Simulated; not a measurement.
Output of an unnamed-code run (abridged):

```
WARN dft: RAYON_NUM_THREADS=1 ignored (pool sized by the plan → 1); use --threads N
Pseudopotentials: kind: paw
Pseudopotential: Cu, paw, valence charge 19
Pseudopotential: I, paw, valence charge 17
Crystal: 2 atoms, lattice volume = 56.196 Å³
Basis set: ecut = 420 eV, 1067 PW (Γ), exchange–correlation on 60×60×60 points (8 copies of the dense FFT grid, shifted against one another)
Bands: 22, of which v1, the nominal top of the filled ones, is band 18 counted from 1 (17 counted from 0)
Symmetry: 6 space group operations
Space group: R3m (ITA 160), of the structure as read, at distance tolerance 3.8e-5 Å
k-points: 44 of 343 (time reversal used)
PAW frozen core: Cu, regenerated for the run's functional, and the local potential with it
PAW frozen core: I, regenerated for the run's functional, and the local potential with it
Initial density: superposition of atomic densities (neutral atoms: chi_scale 0, normalization atom), corrected by the library's trained network
Initial wavefunctions: pseudopotential atomic-orbital guess
Eigensolver: davidson
Functional: x = pbesol(κ = 0.804, μ = 0.12345679012345678), c = pbesol(β = 0.046)
SCF iter   1: F=—  HF=-14021.254079 eV  |F-HF|=—  |Δ(HF+E_count)|=         —  Δρ=7.76e-3  dr2=1.98e-2  ethr=1.77e-3  ⟨swp⟩=6.1  Hψ=4745  notcnv=0
all-band conjugate gradients solve this SCF's bands
preconditioner: auto → none
SCF iter   2: F=—  HF=-14021.257593 eV  |F-HF|=—  |Δ(HF+E_count)|=   3.51e-3  Δρ=9.82e-3  dr2=3.53e-2  ethr=5.50e-5  ⟨swp⟩=2.2  Hψ=2305  notcnv=0
SCF iter   3: F=—  HF=-14021.248878 eV  |F-HF|=—  |Δ(HF+E_count)|=   8.71e-3  Δρ=1.77e-3  dr2=9.81e-4  ethr=5.50e-5  ⟨swp⟩=2.2  Hψ=1861  notcnv=0
SCF iter   4: F=—  HF=-14021.248809 eV  |F-HF|=—  |Δ(HF+E_count)|=   6.97e-5  Δρ=3.92e-4  dr2=4.46e-5  ethr=2.72e-6  ⟨swp⟩=2.0  Hψ=1492  notcnv=0
SCF iter   5: F=—  HF=-14021.248830 eV  |F-HF|=—  |Δ(HF+E_count)|=   2.08e-5  Δρ=3.34e-5  dr2=4.07e-7  ethr=1.24e-7  ⟨swp⟩=2.0  Hψ=1304  notcnv=0
SCF iter   6: F=-14021.248829 eV  HF=-14021.248829 eV  |F-HF|=2.06e-8  |Δ(HF+E_count)|=   1.63e-7  Δρ=7.58e-6  dr2=3.53e-8  ethr=2.78e-10  ⟨swp⟩=7.4  Hψ=4775  notcnv=0
SCF 1 converged in 6 iterations: F = -14021.248829 eV  dr2 = 3.53e-8
SCF converged after 6 iterations
Free energy (F): -14021.248829 eV
Harris-Foulkes:  -14021.248829 eV  (|F-HF|=2.06e-8)
Internal energy: -14021.248829 eV  (E = F + TS)
E sigma→0 (E₀):  -14021.248829 eV
Entropy (-TS):   -0.000001 eV (-0.000 meV/atom)
Fermi energy:    8.409028 eV
--- Per-component energies (eV) ---
  E_band       = -874.619653
  E_kinetic    = 489.546937
  E_local      = -7644.356283  (includes V_loc(G=0)·N_el)
  E_nonlocal   = 317.622444
  E_hartree    = 3546.929960
  E_xc         = -213.376591
  E_vxc        = -240.170022  (∫ρ·V_xc dr)
  E_paw        = -6376.346744  (= ΣΔE_a)
  E_vpaw       = -891.114388  (= ΣTr[D̂ρ^β])
  E_aug_tail   = 0.000266  (compensation charges beyond the density's cutoff)
  E_ewald      = -4141.887161
  E_core_change = 0.618344  (= ΣΔE_core)
  E_smearing   = -0.000001  (= −TS)
  E_closure    = 0.000000  (closes the sum)
  Σ components = -14021.248829   (vs F -14021.248829, Δ=0.00e0)
--- Forces (eV/Å), atoms counted from 1 ---
  atom   1  Cu    -0.07104037    -0.07104037    -0.07104037
  atom   2  I      0.07102496     0.07102496     0.07102496
  max |Σ_I F_I| component: 1.54e-5 eV/Å
--- Stress (GPa, compression-positive) ---
       -2.834772       0.229627       0.229627
        0.229627      -2.834772       0.229627
        0.229627       0.229627      -2.834772
  P = ⅓ Tr σ = -2.8348 GPa (-28.348 kbar)
  The stress holds the Pulay correction. Without it, at fixed plane waves, as pw.x and ABINIT print it: P = -2.8803 GPa
--- Band table (eV; the first three rows and the last of 44) ---
  k-point 0: bands = ["-103.2760", "-60.8512", "-60.8366", "-60.8366", "-37.7873", "-37.7823", "-37.7823", "-37.7763", "-37.7763", "-6.1251", "4.1823", "4.3005", "4.3005", "6.0422", "6.0422", "7.8672", "7.8672", "7.8947", "8.8704", "12.7191", [...]
  k-point 1: bands = ["-103.2761", "-60.8512", "-60.8366", "-60.8366", "-37.7873", "-37.7823", "-37.7823", "-37.7763", "-37.7763", "-6.0334", "3.8940", "4.2092", "4.3017", "6.0342", "6.0371", "7.1406", "7.7344", "7.7402", "9.6916", "12.6111", [...]
  k-point 2: bands = ["-103.2761", "-60.8512", "-60.8366", "-60.8366", "-37.7872", "-37.7823", "-37.7822", "-37.7763", "-37.7761", "-5.8119", "3.0587", "4.2220", "4.2987", "6.0325", "6.0452", "6.4827", "7.4329", "7.4637", "10.0368", "13.2336", [...]
  k-point 43: bands = ["-103.2761", "-60.8513", "-60.8366", "-60.8366", "-37.7873", "-37.7819", "-37.7819", "-37.7764", "-37.7763", "-5.5350", "2.3726", "4.0423", "4.3368", "5.9940", "6.0452", "6.1347", "6.7695", "7.0263", "10.7193", "12.7981", [...]
```

The structure:

```xyz
2
Lattice="0.0000 3.0401 3.0401 3.0401 0.0000 3.0401 3.0401 3.0401 0.0000" Properties=species:S:1:pos:R:3 pbc="T T T"
Cu     0.0289     0.0289     0.0289
I      1.5201     1.5201     1.5201
```

**Question.** What input produced this log?

**Answer.** Other spellings and defaults could give the same log, and not every line can be read from it. The input that was run (DFT, PBEsol, plane waves, default PAW files made with PBE):

Input for the unnamed code:
```yaml
crystal:
  lattice:
    - [0.00000000, 3.04012500, 3.04012500]
    - [3.04012500, 0.00000000, 3.04012500]
    - [3.04012500, 3.04012500, 0.00000000]
  atoms:
    - { symbol: Cu, position: [0.00474800, 0.00474800, 0.00474800] }
    - { symbol: I, position: [0.25000000, 0.25000000, 0.25000000] }
basis:
  ecutwfc: 420.0
kpoints:
  mp_grid: { grid: [7, 7, 7] }
hamiltonian:
  xc: pbesol
  pseudopotentials: { kind: paw }
scf:
  occupations: { method: fermi_dirac, width: 0.05 }
output:
  forces: true
  eigenvalues: true
  stress: true
```

The starting cell has typed, rounded lattice constants, without a prior relaxation at this level. Its lattice was rescaled by up to half a per cent. One atom was moved a little off its site on purpose. Spin-orbit coupling is off. The unnamed code's pressure includes its estimate of the finite-basis (Pulay) stress.

The unnamed code is a first-principles code.
